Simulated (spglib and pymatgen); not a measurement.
Film: Sc2Ga3Cu, Pmm2 (No. 25), a = 3.2625 Å, b = 4.2496 Å, c = 7.3728 Å, α = β = γ = 90.00°.

Substrate: GaAs, F-43m (No. 216), a = b = c = 5.7502 Å, α = β = γ = 90.00°; face (110).

Find a small coincidence cell for low-index faces of Sc2Ga3Cu on GaAs (110), and its misfit.

This is not unique; one that fits is lattice matching after Zur and McGill, cells up to 250 Å², about 3 % in length and 1 % in angle, strain as put on the film; geometry alone, chemistry at the interface ignored.

```json
[
 {"film face": "(100)", "film meshes": "none", "substrate meshes": "–", "area (Å²)": "–", "side 1 (Å)": "–", "side 2 (Å)": "–", "angle (°)": "–", "strain 1 (%)": "–", "strain 2 (%)": "–"},
 {"film face": "(010)", "film meshes": "none", "substrate meshes": "–", "area (Å²)": "–", "side 1 (Å)": "–", "side 2 (Å)": "–", "angle (°)": "–", "strain 1 (%)": "–", "strain 2 (%)": "–"},
 {"film face": "(001)", "film meshes": "15", "substrate meshes": "9", "area (Å²)": "210.4", "side 1 (Å)": "9.96", "side 2 (Å)": "21.13", "angle (°)": "90.0", "strain 1 (%)": "+1.8", "strain 2 (%)": "-0.6"},
 {"film face": "(110)", "film meshes": "none", "substrate meshes": "–", "area (Å²)": "–", "side 1 (Å)": "–", "side 2 (Å)": "–", "angle (°)": "–", "strain 1 (%)": "–", "strain 2 (%)": "–"}
]
```

GaAs: Structure: Materials Project mp-2534, relaxed with DFT.

Coordinates from mp-1219423 of the Materials Project (computed, not measured). (spglib and pymatgen; tolerance 0.01 Å.)
